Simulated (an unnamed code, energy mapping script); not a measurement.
# RbGdSe2: energy mapping under PBE+U (6 eV), part 2 of 3

How strongly do the moments of RbGdSe2 couple under PBE+U (6 eV)? The plan is to run several orders and fit a Heisenberg model.

PBE with U = 6 eV on Gd f, ortho-atomic projectors; plane waves, U on orthogonalised atomic orbitals unless named otherwise, collinear spin, no spin–orbit coupling.

So far. Step 4 (Run 1 (parallel; cell A, 8 atoms)): The run ends ferromagnetic.

## (5) Order 2: compensated +−, cell A of 8 atoms

This order reverses 4 of the 6 neighbours at 4.25 Å, 4 of the 6 neighbours at 7.36 Å and 2 of the 6 neighbours at 8.27 Å, counted for an average magnetic atom.

The input, input.yaml:

```yaml
crystal:
  lattice:
    - [-4.2473, 0.0, 0.0]
    - [0.0, 7.356539394, 0.0]
    - [2.12365, -1.226089899, -7.896333333]
  atoms:
    - { symbol: Rb, position: [0.0, 0.0, 0.0] }
    - { symbol: Rb, position: [0.5, 0.5, 0.0] }
    - { symbol: Gd, position: [0.25, 0.75, 0.5], spin: 7.0 }
    - { symbol: Gd, position: [0.75, 0.25, 0.5], spin: -7.0 }
    - { symbol: Se, position: [0.65029, 0.88343, 0.30058] }
    - { symbol: Se, position: [0.15029, 0.38343, 0.30058] }
    - { symbol: Se, position: [0.84971, 0.61657, 0.69942] }
    - { symbol: Se, position: [0.34971, 0.11657, 0.69942] }
magnetization:
  spin_polarized: true
kpoints:
  mp_grid: { grid: [6, 4, 6] }
hamiltonian:
  xc: pbe
  hubbard:
    sites:
      - { species: Gd, l: f, u_eff: 6.0 }
      - { site: 2, l: f, u_eff: 6.0, starting_ns: [{ spin: up, occupation_matrix: gd2_major }, { spin: down, occupation_matrix: gd2_minor }] }
      - { site: 3, l: f, u_eff: 6.0, starting_ns: [{ spin: up, occupation_matrix: gd2_minor }, { spin: down, occupation_matrix: gd2_major }] }
    projectors: ortho-atomic
    occupation_matrices:
      gd2_major:
        matrix:
          - [0.999, 0.0, 0.0, 0.0, 0.0, 0.0, 0.0]
          - [0.0, 0.999, 0.0, 0.0, 0.0, 0.0, 0.0]
          - [0.0, 0.0, 0.999, 0.0, 0.0, 0.0, 0.0]
          - [0.0, 0.0, 0.0, 0.999, 0.0, 0.0, 0.0]
          - [0.0, 0.0, 0.0, 0.0, 0.999, 0.0, 0.0]
          - [0.0, 0.0, 0.0, 0.0, 0.0, 0.999, 0.0]
          - [0.0, 0.0, 0.0, 0.0, 0.0, 0.0, 0.999]
      gd2_minor:
        matrix:
          - [0.005, 0.0, 0.0, 0.0, 0.0, 0.0, 0.005]
          - [0.0, 0.004, 0.0, 0.0, -0.002, 0.0, 0.0]
          - [0.0, 0.0, 0.004, -0.002, 0.0, 0.0, 0.0]
          - [0.0, 0.0, -0.002, 0.008, 0.0, 0.0, 0.0]
          - [0.0, -0.002, 0.0, 0.0, 0.008, 0.0, 0.0]
          - [0.0, 0.0, 0.0, 0.0, 0.0, 0.003, 0.0]
          - [0.005, 0.0, 0.0, 0.0, 0.0, 0.0, 0.007]
scf:
  occupations: { method: fermi_dirac, width: 0.05 }
output:
  eigenvalues: true
  write_density: true
  write_potential: true
  elf: true
  volumetric_format: npy
```

On the command line:

```
> dft run input.yaml --threads 4 --pin off --max-ram 8192MiB --backend cpu --events-out ev --progress --plain --runs-dir out
```

Numbers of over 12 decimals in the logs are rounded to 6 here.

Log:

```text
[...]
Crystal: 8 atoms, lattice volume = 246.724 Å³
Basis set: ecut = 420 eV, 4811 PW (Γ)
Bands: 80, of which v1, the nominal top of the filled ones, is band 59 counted from 1 (58 counted from 0)
Symmetry: 4 space group operations
[...]
k-points: 47 of 144
[...]
Starting moments: Σ|m| = 14 μB on 2 of 8 sites
Starting magnetic order: antiferromagnet; a translation exchanges its spin sublattices: spin-degenerate at every k-point
[...]
SCF iter   1: F=—  HF=-47091.601643 eV  |F-HF|=—  |Δ(HF+E_count)|=         —  Δρ=3.11e-2 (↑3.11e-2 ↓3.11e-2)  dr2=9.40e0  dr2_m=8.61e-1  M=0.000 μB ∫|m|=14.285 μB  β_m=1.00  ethr=3.10e-3  ⟨swp⟩=6.0  Hψ=13538  notcnv=0  defer=24
[...]
SCF iter  12: F=-47088.931325 eV  HF=-47088.931325 eV  |F-HF|=4.35e-8  |Δ(HF+E_count)|=   1.19e-6  Δρ=1.36e-6 (↑1.36e-6 ↓1.36e-6)  dr2=3.93e-8  dr2_m=1.47e-11  M=0.000 μB ∫|m|=14.376 μB  ethr=8.47e-11  ⟨swp⟩=11.2  Hψ=19055  notcnv=0
SCF 1 converged in 12 iterations: F = -47088.931325 eV  dr2 = 3.93e-8
[...]
SCF converged after 12 iterations
Magnetization: 0.0000 μB (59.0000 up, 59.0000 down)
Absolute magnetization: 14.3745 μB (∫|ρ↑−ρ↓|, with the PAW one-centre terms)
[...]
Per-site moments (μB) at R_I (Å): [(4.0267101906275614e-16, 1.407743), (-4.0263780177942637e-16, 1.407743), (7.015242, 1.202126), (-7.015242, 1.202126), (-0.013751, 1.202126), (0.013751, 1.202126), (-0.013751, 1.202126), (0.013751, 1.202126)]
Free energy (F): -47088.931325 eV
[...]
Internal energy: -47088.931325 eV  (E = F + TS)
E sigma→0 (E₀):  -47088.931325 eV
Fermi energy:    8.197444 eV
[...]
--- Specified on-site occupations, and those of the state reported ---
  electrons in the specified blocks: 14.0640 specified, 14.0620 found
[...]
--- Band table (eV; the first three rows and the last of 94) ---
  k-point 0 ↑: bands = [... 55 lower, 6.4785, 6.9615, 7.2579, 7.2589, 9.4646, 10.1709, 10.2318, 10.3122, ... 17 higher]
  k-point 1 ↑: bands = [... 55 lower, 6.5111, 6.7485, 7.2291, 7.2302, 9.3724, 10.2428, 10.3015, 10.4449, ... 17 higher]
  k-point 2 ↑: bands = [... 55 lower, 6.4464, 6.5706, 7.1716, 7.1727, 9.1980, 10.2654, 10.3215, 10.4604, ... 17 higher]
  k-point 46 ↓: bands = [... 55 lower, 6.2390, 6.4344, 6.5100, 6.5807, 9.2265, 9.4238, 10.9826, 11.0002, ... 17 higher]
Occupation matrices written to <dir>
```

The job ended after 21 s (4 threads of Arm Neoverse V1, shared host; peak memory 1.7 GiB).

Spin moment in the sphere by atom:

| atom | spin moment in the sphere (μB) |
| --- | --- |
| Rb1 | 0.00 |
| Rb2 | 0.00 |
| Gd3 | 7.02 |
| Gd4 | -7.02 |
| Se5 | -0.01 |
| Se6 | 0.01 |
| Se7 | -0.01 |
| Se8 | 0.01 |

The run ends antiferromagnetic, 0.85 meV a magnetic atom below the parallel order of its cell.

Spin density in the ab plane at fractional z = 0.000, with atoms of Rb within 0.2 Å of it.

Ten even steps from '0' (-2.80 × 1e-4 e/Å³) to '9' (2.83 × 1e-4 e/Å³), each cell a mean:
```
24655444445653
03554444445551
23554444444542
44444444444444
55444444444455
55444455544455
44444555544444
44444444444444
44445433344444
44455410355444
44456520365444
44455544455444
55543467534455
55544489644555
55554578644555
55555555555555
55555444445555
44555444445544
44455554555544
55455555555555
75445555555456
96445555554458
85344555554346
54444555554445
```
Columns run along a (4.2 Å), rows up along b (7.4 Å). Atoms in or near the plane, at fractional coordinates: Rb at (0.00, 0.00), Rb at (0.50, 0.50).

ELF in the ab plane at fractional z = 0.000, with atoms of Rb within 0.2 Å of it. It is the smooth field of the valence electrons, not physical close to the nuclei.

Ten even steps from '_' (0.01) to '@' (0.86), each cell a mean:
```
--**@@@@++..______::##@@@@++
%%@@@@%%==________..++@@@@@@
@@@@%%++..__________::**@@@@
####==..______________::++##
::..____________________..::
____________________________
______________..____________
________..--++++++--..______
______..++%%@@@@@@##==______
____..==%%@@@@@@@@@@##--____
____::##@@@@##++%%@@@@++____
____::##@@%%::__++@@@@**..__
____::##@@@@++::**@@@@++..__
____..++@@@@@@@@@@@@%%--____
______--##@@@@@@@@%%++..____
________::++####**==..______
__________..::::..__________
____________________________
..________________________..
++++::________________..--++
@@@@##==..__________::++%%@@
@@@@@@##--__________==%%@@@@
++##@@@@++________::##@@@@**
__++@@@@**..______::##@@%%--
```
Columns run along a (4.2 Å), rows up along b (7.4 Å). Atoms in or near the plane, at fractional coordinates: Rb at (0.00, 0.00), Rb at (0.50, 0.50).

## (6) The same order with other settings

The input is changed once more, to see how this run answers a poor choice.

input.yaml: that of step 5 with these lines changed.

```diff
@@ -6,3 +6,3 @@
   atoms:
-    - { symbol: Rb, position: [0.0, 0.0, 0.0] }
+    - { symbol: Xx, position: [0.0, 0.0, 0.0] }
     - { symbol: Rb, position: [0.5, 0.5, 0.0] }
@@ -47,7 +47,4 @@
   occupations: { method: fermi_dirac, width: 0.05 }
+  max_iter: 60
 output:
   eigenvalues: true
-  write_density: true
-  write_potential: true
-  elf: true
-  volumetric_format: npy
```

Log:

```text
Error: YAML parse error: error: line 7 column 17: `Xx` is not an element symbol (H … Og, case-exact)
 --> <input>:7:17
  |
5 |     - [2.12365, -1.226089899, -7.896333333]
6 |   atoms:
7 |     - { symbol: Xx, position: [0.0, 0.0, 0.0] }
  |                 ^ `Xx` is not an element symbol (H … Og, case-exact)
8 |     - { symbol: Rb, position: [0.5, 0.5, 0.0] }
9 |     - { symbol: Gd, position: [0.25, 0.75, 0.5], spin: 7.0 }
  |
```

Wall time 0.02 s (4 threads); peak memory 0.02 GiB.

The run ended with an error.

The program's message: “Error: YAML parse error: error: line 7 column 17: `Xx` is not an element symbol (H … Og, case-exact)”

The change that led to it: crystal.atoms[0].symbol = "Xx".

## (7) Run 3 (parallel; cell B, 12 atoms)

The parallel order again, as the reference for this cell.

The input, input.yaml:

```yaml
crystal:
  lattice:
    - [-6.37095, -3.678269697, 0.0]
    - [-6.37095, 3.678269697, 0.0]
    - [-2.12365, -1.226089899, -7.896333333]
  atoms:
    - { symbol: Rb, position: [0.666666667, 0.666666667, 0.0] }
    - { symbol: Rb, position: [0.333333333, 0.333333333, 0.0] }
    - { symbol: Rb, position: [0.0, 0.0, 0.0] }
    - { symbol: Gd, position: [0.166666667, 0.666666667, 0.5], spin: 7.0 }
    - { symbol: Gd, position: [0.833333333, 0.333333333, 0.5], spin: 7.0 }
    - { symbol: Gd, position: [0.5, 0.0, 0.5], spin: 7.0 }
    - { symbol: Se, position: [0.899806667, 0.666666667, 0.30058] }
    - { symbol: Se, position: [0.566473333, 0.333333333, 0.30058] }
    - { symbol: Se, position: [0.23314, 0.0, 0.30058] }
    - { symbol: Se, position: [0.433526667, 0.666666667, 0.69942] }
    - { symbol: Se, position: [0.100193333, 0.333333333, 0.69942] }
    - { symbol: Se, position: [0.76686, 0.0, 0.69942] }
magnetization:
  spin_polarized: true
kpoints:
  mp_grid: { grid: [4, 4, 4] }
hamiltonian:
  xc: pbe
  hubbard:
    sites:
      - { species: Gd, l: f, u_eff: 6.0 }
      - { site: 3, l: f, u_eff: 6.0, starting_ns: [{ spin: up, occupation_matrix: gd2_major }, { spin: down, occupation_matrix: gd2_minor }] }
      - { site: 4, l: f, u_eff: 6.0, starting_ns: [{ spin: up, occupation_matrix: gd2_major }, { spin: down, occupation_matrix: gd2_minor }] }
      - { site: 5, l: f, u_eff: 6.0, starting_ns: [{ spin: up, occupation_matrix: gd2_major }, { spin: down, occupation_matrix: gd2_minor }] }
    projectors: ortho-atomic
    occupation_matrices:
      gd2_major:
        matrix:
          - [0.999, 0.0, 0.0, 0.0, 0.0, 0.0, 0.0]
          - [0.0, 0.999, 0.0, 0.0, 0.0, 0.0, 0.0]
          - [0.0, 0.0, 0.999, 0.0, 0.0, 0.0, 0.0]
          - [0.0, 0.0, 0.0, 0.999, 0.0, 0.0, 0.0]
          - [0.0, 0.0, 0.0, 0.0, 0.999, 0.0, 0.0]
          - [0.0, 0.0, 0.0, 0.0, 0.0, 0.999, 0.0]
          - [0.0, 0.0, 0.0, 0.0, 0.0, 0.0, 0.999]
      gd2_minor:
        matrix:
          - [0.005, 0.0, 0.0, 0.0, 0.0, 0.0, 0.005]
          - [0.0, 0.004, 0.0, 0.0, -0.002, 0.0, 0.0]
          - [0.0, 0.0, 0.004, -0.002, 0.0, 0.0, 0.0]
          - [0.0, 0.0, -0.002, 0.008, 0.0, 0.0, 0.0]
          - [0.0, -0.002, 0.0, 0.0, 0.008, 0.0, 0.0]
          - [0.0, 0.0, 0.0, 0.0, 0.0, 0.003, 0.0]
          - [0.005, 0.0, 0.0, 0.0, 0.0, 0.0, 0.007]
scf:
  occupations: { method: fermi_dirac, width: 0.05 }
output:
  eigenvalues: true
```

Log:

```text
[...]
Crystal: 12 atoms, lattice volume = 370.086 Å³
Basis set: ecut = 420 eV, 7253 PW (Γ)
Bands: 119, of which v1, the nominal top of the filled ones, is band 89 counted from 1 (88 counted from 0)
Symmetry: 12 space group operations
[...]
k-points: 24 of 64
[...]
Starting moments: Σ|m| = 21 μB on 3 of 12 sites
[...]
k-point 0 ↑: bands = [... 85 lower, 5.0032, 5.2216, 5.2216, 5.5576, 5.5576, 5.9322, 5.9322, 5.9339, ... 26 higher]
  k-point 1 ↑: bands = [... 85 lower, 5.0025, 5.2223, 5.2223, 5.5794, 5.5794, 5.9170, 5.9170, 5.9498, ... 26 higher]
  k-point 2 ↑: bands = [... 85 lower, 5.0017, 5.2230, 5.2230, 5.6023, 5.6023, 5.9105, 5.9105, 5.9570, ... 26 higher]
  k-point 23 ↓: bands = [... 85 lower, 11.0111, 11.0111, 11.0205, 11.0205, 11.0216, 11.0707, 11.0707, 11.0783, ... 26 higher]
Occupation matrices written to <dir>
[key lines of the parts left out:]
SCF converged after 12 iterations
Magnetization: 21.0000 μB (99.0000 up, 78.0000 down)
Free energy (F): -70633.396410 eV
Fermi energy:    8.149891 eV
```

Run time: 46 s. Hardware: 4 threads; peak memory 2.4 GiB.

The run ends ferromagnetic. For each magnetic atom its energy differs from the parallel run of the first cell by -0.66 meV, an error that one common reference would have brought in.

## (8) Order 4: uncompensated ++−, cell B of 12 atoms

This order reverses 4 of the 6 neighbours at 4.25 Å, 0 of the 6 neighbours at 7.36 Å and 2.67 of the 6 neighbours at 8.27 Å, counted for an average magnetic atom.

input.yaml: that of step 7 with these lines changed.

```diff
@@ -11,3 +11,3 @@
     - { symbol: Gd, position: [0.833333333, 0.333333333, 0.5], spin: 7.0 }
-    - { symbol: Gd, position: [0.5, 0.0, 0.5], spin: 7.0 }
+    - { symbol: Gd, position: [0.5, 0.0, 0.5], spin: -7.0 }
     - { symbol: Se, position: [0.899806667, 0.666666667, 0.30058] }
@@ -29,3 +29,3 @@
       - { site: 4, l: f, u_eff: 6.0, starting_ns: [{ spin: up, occupation_matrix: gd2_major }, { spin: down, occupation_matrix: gd2_minor }] }
-      - { site: 5, l: f, u_eff: 6.0, starting_ns: [{ spin: up, occupation_matrix: gd2_major }, { spin: down, occupation_matrix: gd2_minor }] }
+      - { site: 5, l: f, u_eff: 6.0, starting_ns: [{ spin: up, occupation_matrix: gd2_minor }, { spin: down, occupation_matrix: gd2_major }] }
     projectors: ortho-atomic
```

Log:

```text
[...]
Crystal: 12 atoms, lattice volume = 370.086 Å³
Basis set: ecut = 420 eV, 7253 PW (Γ)
Bands: 119, of which v1, the nominal top of the filled ones, is band 89 counted from 1 (88 counted from 0)
Symmetry: 4 space group operations
[...]
k-points: 24 of 64
[...]
Starting moments: Σ|m| = 21 μB on 3 of 12 sites
[...]
k-point 0 ↑: bands = [... 85 lower, 5.9808, 5.9851, 6.1151, 6.1505, 6.9888, 7.2837, 7.2837, 10.1079, ... 26 higher]
  k-point 1 ↑: bands = [... 85 lower, 5.9797, 6.0019, 6.1033, 6.1556, 6.5630, 7.2255, 7.2255, 10.1399, ... 26 higher]
  k-point 2 ↑: bands = [... 85 lower, 5.9567, 6.0163, 6.1104, 6.1184, 6.1574, 7.1673, 7.1673, 10.1604, ... 26 higher]
  k-point 23 ↓: bands = [... 85 lower, 9.6890, 9.7852, 9.7906, 10.8287, 10.8895, 10.9214, 11.0036, 11.0105, ... 26 higher]
Occupation matrices written to <dir>
[key lines of the parts left out:]
SCF converged after 14 iterations
Magnetization: 7.0000 μB (92.0000 up, 85.0000 down)
Free energy (F): -70633.399043 eV
Fermi energy:    8.187712 eV
```

Run time: 50 s. Hardware: 4 threads; peak memory 2.4 GiB.

The run ends ferrimagnetic, 0.88 meV a magnetic atom below the parallel order of its cell.

## (9) Run 5 (parallel; cell C, 12 atoms)

A new cell needs its own zero of energy.

This run holds the same structure in another cell (a 7.357 → 4.247 Å, b 7.357 → 8.268 Å, c 8.268 → 11.237 Å, α 81.5 → 78.8°, β 72.7 → 79.1°, γ 60.0 → 75.1°).

The input, input.yaml:

```yaml
crystal:
  lattice:
    - [-4.2473, 0.0, 0.0]
    - [-2.12365, 1.226089899, 7.896333333]
    - [-2.12365, 11.034809091, 0.0]
  atoms:
    - { symbol: Rb, position: [0.0, 0.0, 0.0] }
    - { symbol: Rb, position: [0.333333333, 0.0, 0.333333333] }
    - { symbol: Rb, position: [0.666666667, 0.0, 0.666666667] }
    - { symbol: Gd, position: [0.333333333, 0.5, 0.833333333], spin: 7.0 }
    - { symbol: Gd, position: [0.666666667, 0.5, 0.166666667], spin: 7.0 }
    - { symbol: Gd, position: [0.0, 0.5, 0.5], spin: 7.0 }
    - { symbol: Se, position: [0.689146667, 0.69942, 0.922286667] }
    - { symbol: Se, position: [0.02248, 0.69942, 0.25562] }
    - { symbol: Se, position: [0.355813333, 0.69942, 0.588953333] }
    - { symbol: Se, position: [0.97752, 0.30058, 0.74438] }
    - { symbol: Se, position: [0.310853333, 0.30058, 0.077713333] }
    - { symbol: Se, position: [0.644186667, 0.30058, 0.411046667] }
magnetization:
  spin_polarized: true
kpoints:
  mp_grid: { grid: [6, 6, 6] }
hamiltonian:
  xc: pbe
  hubbard:
    sites:
      - { species: Gd, l: f, u_eff: 6.0 }
      - { site: 3, l: f, u_eff: 6.0, starting_ns: [{ spin: up, occupation_matrix: gd2_major }, { spin: down, occupation_matrix: gd2_minor }] }
      - { site: 4, l: f, u_eff: 6.0, starting_ns: [{ spin: up, occupation_matrix: gd2_major }, { spin: down, occupation_matrix: gd2_minor }] }
      - { site: 5, l: f, u_eff: 6.0, starting_ns: [{ spin: up, occupation_matrix: gd2_major }, { spin: down, occupation_matrix: gd2_minor }] }
    projectors: ortho-atomic
    occupation_matrices:
      gd2_major:
        matrix:
          - [0.999, 0.0, 0.0, 0.0, 0.0, 0.0, 0.0]
          - [0.0, 0.999, 0.0, 0.0, 0.0, 0.0, 0.0]
          - [0.0, 0.0, 0.999, 0.0, 0.0, 0.0, 0.0]
          - [0.0, 0.0, 0.0, 0.999, 0.0, 0.0, 0.0]
          - [0.0, 0.0, 0.0, 0.0, 0.999, 0.0, 0.0]
          - [0.0, 0.0, 0.0, 0.0, 0.0, 0.999, 0.0]
          - [0.0, 0.0, 0.0, 0.0, 0.0, 0.0, 0.999]
      gd2_minor:
        matrix:
          - [0.005, 0.0, 0.0, 0.0, 0.0, 0.0, 0.005]
          - [0.0, 0.004, 0.0, 0.0, -0.002, 0.0, 0.0]
          - [0.0, 0.0, 0.004, -0.002, 0.0, 0.0, 0.0]
          - [0.0, 0.0, -0.002, 0.008, 0.0, 0.0, 0.0]
          - [0.0, -0.002, 0.0, 0.0, 0.008, 0.0, 0.0]
          - [0.0, 0.0, 0.0, 0.0, 0.0, 0.003, 0.0]
          - [0.005, 0.0, 0.0, 0.0, 0.0, 0.0, 0.007]
scf:
  occupations: { method: fermi_dirac, width: 0.05 }
output:
  eigenvalues: true
```

Log:

```text
[...]
Crystal: 12 atoms, lattice volume = 370.086 Å³
Basis set: ecut = 420 eV, 7211 PW (Γ)
Bands: 119, of which v1, the nominal top of the filled ones, is band 89 counted from 1 (88 counted from 0)
Symmetry: 12 space group operations
[...]
k-points: 68 of 216
[...]
Starting moments: Σ|m| = 21 μB on 3 of 12 sites
[...]
k-point 0 ↑: bands = [... 85 lower, 5.0977, 5.5576, 5.5578, 5.5848, 5.5848, 5.7826, 5.7826, 6.5841, ... 26 higher]
  k-point 1 ↑: bands = [... 85 lower, 5.1561, 5.5288, 5.5700, 5.5850, 5.6915, 5.7554, 5.7897, 6.4054, ... 26 higher]
  k-point 2 ↑: bands = [... 85 lower, 5.2471, 5.4517, 5.6047, 5.7093, 5.7859, 5.7922, 5.8310, 6.2223, ... 26 higher]
  k-point 67 ↓: bands = [... 85 lower, 11.0101, 11.0144, 11.0157, 11.0202, 11.0225, 11.0636, 11.0739, 11.0771, ... 26 higher]
Occupation matrices written to <dir>
[key lines of the parts left out:]
SCF converged after 12 iterations
Magnetization: 21.0000 μB (99.0000 up, 78.0000 down)
Free energy (F): -70633.394516 eV
Fermi energy:    8.149393 eV
```

Run time: 2.5 min. Hardware: 4 threads; peak memory 4.6 GiB.

The run ends ferromagnetic. For each magnetic atom its energy differs from the parallel run of the first cell by -0.03 meV, an error that one common reference would have brought in.

## (10) Run 6 (uncompensated ++−; cell C, 12 atoms)

This order reverses 2.67 of the 6 neighbours at 4.25 Å, 4 of the 6 neighbours at 7.36 Å and 1.33 of the 6 neighbours at 8.27 Å, counted for an average magnetic atom.

input.yaml: that of step 9 with these lines changed.

```diff
@@ -11,3 +11,3 @@
     - { symbol: Gd, position: [0.666666667, 0.5, 0.166666667], spin: 7.0 }
-    - { symbol: Gd, position: [0.0, 0.5, 0.5], spin: 7.0 }
+    - { symbol: Gd, position: [0.0, 0.5, 0.5], spin: -7.0 }
     - { symbol: Se, position: [0.689146667, 0.69942, 0.922286667] }
@@ -29,3 +29,3 @@
       - { site: 4, l: f, u_eff: 6.0, starting_ns: [{ spin: up, occupation_matrix: gd2_major }, { spin: down, occupation_matrix: gd2_minor }] }
-      - { site: 5, l: f, u_eff: 6.0, starting_ns: [{ spin: up, occupation_matrix: gd2_major }, { spin: down, occupation_matrix: gd2_minor }] }
+      - { site: 5, l: f, u_eff: 6.0, starting_ns: [{ spin: up, occupation_matrix: gd2_minor }, { spin: down, occupation_matrix: gd2_major }] }
     projectors: ortho-atomic
```

Log:

```text
[...]
Crystal: 12 atoms, lattice volume = 370.086 Å³
Basis set: ecut = 420 eV, 7211 PW (Γ)
Bands: 119, of which v1, the nominal top of the filled ones, is band 89 counted from 1 (88 counted from 0)
Symmetry: 4 space group operations
[...]
k-points: 68 of 216
[...]
Starting moments: Σ|m| = 21 μB on 3 of 12 sites
[...]
k-point 0 ↑: bands = [... 85 lower, 6.5567, 6.5850, 6.5969, 6.6244, 6.9931, 7.2846, 7.2861, 9.4246, ... 26 higher]
  k-point 1 ↑: bands = [... 85 lower, 6.3967, 6.5163, 6.6763, 6.7873, 6.9982, 7.1179, 7.2424, 9.4134, ... 26 higher]
  k-point 2 ↑: bands = [... 85 lower, 6.2139, 6.4903, 6.7129, 6.8070, 6.9098, 7.0184, 7.1285, 9.3951, ... 26 higher]
  k-point 67 ↓: bands = [... 85 lower, 9.4215, 9.8244, 10.3147, 10.6199, 10.9669, 10.9921, 11.0045, 11.0156, ... 26 higher]
Occupation matrices written to <dir>
[key lines of the parts left out:]
SCF converged after 14 iterations
Magnetization: 7.0000 μB (92.0000 up, 85.0000 down)
Free energy (F): -70633.396446 eV
Fermi energy:    8.178290 eV
```

Run time: 2.7 min. Hardware: 4 threads; peak memory 4.7 GiB; 11 min of CPU time.

The run ends ferrimagnetic, 0.64 meV a magnetic atom below the parallel order of its cell.

[end of part 2 of 3]

[Logs and program files are shortened in this print: banners, set-up blocks, solver, clock and traceback lines can be left out without a mark of their own.]

[Logs are printed without paths, hosts, clocks, repeated set-up lines and the standing remarks that a program may print on its own settings, such as how far it seeks lower states.]

[Hosts, paths, dates, database ids (printed as entryN), source tags and the programs' standing remarks are cut or masked in the printed files.]

[Where a cell is said to come from a database of computed structures, the database is the Materials Project.]
